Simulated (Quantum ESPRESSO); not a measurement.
# LiMnSe2: orders under volume, part 2 of 2

How does volume change the magnetic state of LiMnSe2?

Quantum ESPRESSO 7.5; PBEsol with U = 4 eV on Mn d (ortho-atomic projectors); plane waves with GBRV 1.5 PBEsol potentials, no spin-orbit coupling.

So far, absolute magnetization (μB): step 2 (volume 0.94, ferro +) 5.10; step 4 (cell volume +17.0 %, value 1.1 factor) 5.42.

### Step 5. A faulty input

One input was spoiled on purpose, to see how the program answers.

File pw.in:

```
&CONTROL
  calculation = 'scf'
  prefix = 'pwscf'
  outdir = './tmp'
  pseudo_dir = './pseudo'
  disk_io = 'nowf'
  tprnfor = .true.
  tstress = .true.
/
&SYSTEM
  ibrav = 0
  nat = 4
  ntyp = 3
  ecutwfc = 40
  ecutrho = 280
  nbnd = 25
  occupations = 'smearing'
  smearing = 'fd'
  degauss = 0.07349864
  nspin = 2
  starting_magnetization(1) = 0
  starting_magnetization(2) = 0.3
  starting_magnetization(3) = 0
/
&ELECTRONS
  conv_thr = 8d-09
  electron_maxstep = 75
  mixing_beta = 0.3
/
ATOMIC_SPECIES
Li      6.9400 li_pbesol_v1.4.uspp.F.UPF
Mn     54.9380 mn_pbesol_v1.5.uspp.F.UPF
Se     78.9710 se_pbesol_v1.uspp.F.UPF
CELL_PARAMETERS angstrom
   3.9934220866    0.0000000000    0.0000000000
  -1.9967110433    3.4584049750    0.0000000000
   0.0000000000    0.0000000000    6.5711910000
ATOMIC_POSITIONS crystal
Li      0.0000000000    0.0000000000    0.8227000000
Mn      0.3333333300    0.6666666700    0.3416460000
Se      0.3333333300    0.6666666700    0.9905950000
Se      0.6666666700    0.3333333300    0.4932590000
K_POINTS automatic
6 6 6 0 0 0
HUBBARD {ortho-atomic}
U Mn-3d 4.0000
```

Command:

```console
OMP_NUM_THREADS=1 mpirun -n 2 pw.x -nk 2 -in pw.in > pw.out
```

The log of the run:

```text
[banner, memory and clock lines left out]
Program PWSCF v.7.5 starts

     Message from routine setup:
     using ibrav=0 with symmetry is DISCOURAGED, use correct ibrav instead

     bravais-lattice index     =            0
     lattice parameter (alat)  =       7.5465  a.u.
     unit-cell volume          =     612.4375 (a.u.)^3
     number of atoms/cell      =            4
     number of atomic types    =            3
     number of electrons       =        30.00
     number of Kohn-Sham states=           25
     kinetic-energy cutoff     =      40.0000  Ry
     charge density cutoff     =     280.0000  Ry
     scf convergence threshold =      8.0E-09
     mixing beta               =       0.3000
     number of iterations used =            8  plain     mixing
     Exchange-correlation= SLA  PW   PSX  PSC
                           (   1   4  10   8   0   0   0)
     Hubbard projectors: ortho-atomic
     Hubbard parameters of DFT+U (Dudarev formulation) in eV:
     U(Mn-3d) =  4.0000

     Internal variables: lda_plus_u =T, lda_plus_u_kind = 0

     Internal variables: orbital_resolved =F, hub_pot_fix =F, apply_U = F

     [... lines left out ...]
     PseudoPot. # 1 for Li read from file:
     li_pbesol_v1.4.uspp.F.UPF
     Pseudo is Ultrasoft, Zval =  3.0

     PseudoPot. # 2 for Mn read from file:
     mn_pbesol_v1.5.uspp.F.UPF
     Pseudo is Ultrasoft + core correction, Zval = 15.0

     PseudoPot. # 3 for Se read from file:
     se_pbesol_v1.uspp.F.UPF
     Pseudo is Ultrasoft + core correction, Zval =  6.0

     atomic species   valence    mass     pseudopotential
     Li                3.00     6.94000     Li( 1.00)
     Mn               15.00    54.93800     Mn( 1.00)
     Se                6.00    78.97100     Se( 1.00)

     Starting magnetic structure
     atomic species   magnetization
     Li              0.000
     Mn              0.300
     Se              0.000

      6 Sym. Ops. (no inversion) found

   Cartesian axes

     site n.     atom                  positions (alat units)
         1        Li     tau(   1) = (   0.0000000   0.0000000   1.3537559  )
         2        Mn     tau(   2) = (  -0.0000000   0.5773503   0.5621798  )
         3        Se     tau(   3) = (  -0.0000000   0.5773503   1.6300278  )
         4        Se     tau(   4) = (   0.5000000   0.2886751   0.8116595  )

     number of k points=    34  Fermi-Dirac smearing, width (Ry)=  0.0735

     Dense  grid:    48373 G-vectors     FFT dimensions: (  45,  45,  72)

     Smooth grid:    20929 G-vectors     FFT dimensions: (  32,  32,  50)

     Check: negative core charge=   -0.000016
     Generating pointlists ...
     new r_m :   0.2640 (alat units)  1.9924 (a.u.) for type    1
     new r_m :   0.2383 (alat units)  1.7982 (a.u.) for type    2
     new r_m :   0.2383 (alat units)  1.7982 (a.u.) for type    3

     Initial potential from superposition of free atoms

     starting charge      29.0490, renormalised to      30.0000

     STARTING HUBBARD OCCUPATIONS:

     =================== HUBBARD OCCUPATIONS ===================
     ------------------------ ATOM    2 ------------------------
     Tr[ns(  2)] (up, down, total) =   5.00000  0.00000  5.00000
     Atomic magnetic moment for atom   2 =   5.00000
     [... lines left out ...]
     Number of occupied Hubbard levels =    5.0000

     Atomic wfc used for Hubbard projectors are orthogonalized

     Starting wfcs are   26 randomized atomic wfcs

     Self-consistent Calculation

     iteration #  1     ecut=    40.00 Ry     beta= 0.30
     Davidson diagonalization with overlap
     ethr =  1.00E-02,  avg # of iterations =  4.7

     =================== HUBBARD OCCUPATIONS ===================
     ------------------------ ATOM    2 ------------------------
     Tr[ns(  2)] (up, down, total) =   3.57559  0.18615  3.76174
     Atomic magnetic moment for atom   2 =   3.38943
     [... lines left out ...]
     Number of occupied Hubbard levels =    3.7617

     total energy              =    -311.12424600 Ry
     estimated scf accuracy    <       3.70543486 Ry

     total magnetization       =     3.48 Bohr mag/cell
     absolute magnetization    =     3.66 Bohr mag/cell

     [... further iterations left out ...]

     iteration # 14     ecut=    40.00 Ry     beta= 0.30
     Davidson diagonalization with overlap
     ethr =  4.17E-11,  avg # of iterations =  6.8

     negative rho (up, down):  0.000E+00 1.542E-05

     Magnetic moment per site  (integrated on atomic sphere of radius R)
     atom   1 (R=0.264)  charge=  2.3043  magn=  0.0054
     atom   2 (R=0.238)  charge= 12.7851  magn=  3.7454
     atom   3 (R=0.238)  charge=  3.1910  magn= -0.0335
     atom   4 (R=0.238)  charge=  3.1872  magn= -0.0501

     End of self-consistent calculation

     =================== HUBBARD OCCUPATIONS ===================
     ------------------------ ATOM    2 ------------------------
     Tr[ns(  2)] (up, down, total) =   4.78155  0.63681  5.41835
     Atomic magnetic moment for atom   2 =   4.14474
     [... lines left out ...]
     Number of occupied Hubbard levels =    5.4184

     [... lines left out ...]
     the Fermi energy is     5.2885 ev

!    total energy              =    -312.29665681 Ry
     estimated scf accuracy    <          2.1E-09 Ry
     smearing contrib. (-TS)   =      -0.40715118 Ry
     internal energy E=F+TS    =    -311.88950563 Ry

     The total energy is F=E-TS. E is the sum of the following terms:
     one-electron contribution =    -202.35531558 Ry
     hartree contribution      =     107.65025487 Ry
     xc contribution           =     -88.51271283 Ry
     ewald contribution        =    -128.78330127 Ry
     Hubbard energy            =       0.11156919 Ry

     total magnetization       =     4.15 Bohr mag/cell
     absolute magnetization    =     4.40 Bohr mag/cell

     convergence has been achieved in  14 iterations

     negative rho (up, down):  0.000E+00 1.542E-05

     Forces acting on atoms (cartesian axes, Ry/au):

     atom    1 type  1   force =     0.00000000    0.00000000   -0.00558277
     atom    2 type  2   force =     0.00000000    0.00000000    0.03975786
     atom    3 type  3   force =     0.00000000    0.00000000   -0.05444520
     atom    4 type  3   force =     0.00000000    0.00000000    0.02027011

     Total force =     0.070619     Total SCF correction =     0.000015

     Computing stress (Cartesian axis) and pressure

     negative rho (up, down):  0.000E+00 1.542E-05
          total   stress  (Ry/bohr**3)                   (kbar)     P=       33.90
   0.00012893  -0.00000000   0.00000000           18.97       -0.00        0.00
   0.00000000   0.00012893   0.00000000            0.00       18.97        0.00
   0.00000000   0.00000000   0.00043340            0.00        0.00       63.75
```

Elapsed: 30 s, on 2 MPI ranks of AMD EPYC 9R45, shared host; peak memory 0.43 GiB; 60 s of CPU time.

Convergence was reached, yet the input spoils the result.

The fault in the input: a smearing of electronvolts.

Side by side:

```
                   quantity  this run  same start on sound input  difference
        largest moment (μB)    3.7454                     4.0714      -0.326
         magnetization (μB)     4.147                      4.032       0.115
absolute magnetization (μB)     4.397                       5.23      -0.833
```

The two runs differ clearly in the absolute magnetization: 4.40 μB against 5.23 μB.

### Step 6. Trends

The runs not shown differ from these in the moved quantity alone.

States, by row:

```
volume        ferro +  no spin polarisation
  0.94  ferromagnetic          non-magnetic
  0.97  ferromagnetic          non-magnetic
     1  ferromagnetic          non-magnetic
  1.03  ferromagnetic          non-magnetic
  1.06  ferromagnetic          non-magnetic
   1.1  ferromagnetic          non-magnetic
```

Table of largest site moment, ferro + by volume:

```
volume (factor)  largest site moment, ferro + (μB)
         0.9400                               3.98
         0.9700                               4.02
         1.0000                               4.07
         1.0300                               4.11
         1.0600                               4.16
         1.1000                               4.21
```

The energy less that of the parallel start, no spin polarisation by volume:

```
volume (factor)  energy less that of the parallel start, no spin polarisation (meV a seeded atom)
         0.9400                                                                              3256
         0.9700                                                                              3393
         1.0000                                                                              3524
         1.0300                                                                              3648
         1.0600                                                                              3765
         1.1000                                                                              3913
```

Energy over the lowest against volume; values in meV an atom:

```
volume (factor)  ferro +  no spin polarisation
         0.9400     29.6                   844
         0.9700     13.2                   862
         1.0000     3.66                   885
         1.0300        0                   912
         1.0600     1.43                   943
         1.1000     10.0                   988
```

### Step 7. Summary of results

| Property | Result |
| --- | --- |
| moment, parallel start | 3.98 to 4.21 μB |
| states met from these starts | ferromagnetic |

The moment of the parallel start goes from 3.98 μB at 0.94 to 4.21 μB at 1.1. The net moment of the cell goes from 4.03 to 4.03 μB. The radius of the spheres follows the nearest distance, so part of the change of the site moments is the spheres'. Only a parallel start was run beside the spinless one, so opposed or spiral orders, which may lie lower, are not probed. Energies are free energies at an electronic temperature of 1160 K, which lowers moments and differences where the moments are itinerant.

[Logs and program files are shortened in this print: banners, set-up blocks, solver, clock and traceback lines can be left out without a mark of their own.]

[Logs are printed without paths, hosts, clocks, repeated set-up lines and the standing remarks that a program may print on its own settings, such as how far it seeks lower states.]

[Hosts, paths, dates, database ids (printed as entryN), source tags and the programs' standing remarks are cut or masked in the printed files.]

[Where a cell is said to come from a database of computed structures, the database is the Materials Project.]
